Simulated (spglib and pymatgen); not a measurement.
**CeCoGe: a form to analyse**

```cif
data_Ce2Co2Ge2
_chemical_formula_sum 'Ce2 Co2 Ge2'
_space_group_name_H-M_alt 'P4/nmm :1'
_space_group_IT_number 129
_space_group_name_Hall 'P 4ab 2ab -1ab'
_cell_length_a 4.25953
_cell_length_b 4.25953
_cell_length_c 6.53756
_cell_angle_alpha 90.000
_cell_angle_beta 90.000
_cell_angle_gamma 90.000
loop_
_space_group_symop_operation_xyz
  'x, y, z'
  '-y+1/2, x+1/2, z'
  '-x, -y, z'
  'y+1/2, -x+1/2, z'
  'x+1/2, -y+1/2, -z'
  '-y, -x, -z'
  '-x+1/2, y+1/2, -z'
  'y, x, -z'
  '-x+1/2, -y+1/2, -z'
  'y, -x, -z'
  'x+1/2, y+1/2, -z'
  '-y, x, -z'
  '-x, y, z'
  'y+1/2, x+1/2, z'
  'x, -y, z'
  '-y+1/2, -x+1/2, z'
loop_
_atom_site_label
_atom_site_type_symbol
_atom_site_symmetry_multiplicity
_atom_site_Wyckoff_symbol
_atom_site_fract_x
_atom_site_fract_y
_atom_site_fract_z
_atom_site_occupancy
Ce1 Ce 2 c 0.50000 0.00000 0.30818 1
Co1 Co 2 a 0.00000 0.00000 0.00000 1
Ge1 Ge 2 c 0.00000 0.50000 0.18772 1
```

Q: Compute the powder pattern for Fe Kα radiation (λ = 1.93735 Å).

A: Simulated powder pattern, Fe Kα, λ = 1.93735 Å (kinematic, ideal powder, no thermal factors, no anomalous dispersion; the 30 strongest lines at most, above 1 %, up to 2θ = 90°):

```
2θ (°)  I/Imax (%)    hkl
------  ----------  -----
17.04           17  (001)
31.50           27  (101)
34.48           14  (002)
37.52           58  (110)
41.48           27  (111)
43.87           71  (102)
51.87          100  (112)
52.78          6.5  (003)
54.11           70  (200)
57.16          2.8  (201)
59.91          1.5  (103)
63.96          7.7  (211)
65.76          9.5  (202)
72.11           34  (212)
72.70          1.2  (004)
78.81           29  (104)
78.98          8.2  (203)
80.07           23  (220)
84.80          1.1  (114)
84.97          1.2  (213)
88.56          1.8  (301)
```

Structure: Materials Project mp-21339, relaxed with DFT. Worked out with spglib and pymatgen to 0.01 Å.
